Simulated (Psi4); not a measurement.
A dimer, F6Si2 ··· H2S (SMILES F[Si](F)(F)[Si](F)(F)F and S); the first 8 atoms form monomer A.

```
11

F      1.8175    -0.3611    -1.3112
Si     1.1569    -0.1003     0.1001
F      1.7770     1.2219     0.7027
F      1.5332    -1.3032     1.0530
Si    -1.1569     0.1003    -0.1005
F     -1.5343     1.3071    -1.0480
F     -1.7764    -1.2196    -0.7085
F     -1.8170     0.3548     1.3123
S      3.9359    -3.4851    -0.9131
H      3.4441    -2.4414    -1.5997
H      3.3184    -3.1085     0.2180
```

**Question.** What interaction energy does SAPT0/jun-cc-pVDZ, frozen core (Psi4) give, and which attractive term is the largest?

**Answer.** Total -2.30 kJ/mol: electrostatics -4.34, exchange 6.09, induction -0.58, dispersion -3.47. The most attractive term is electrostatics.
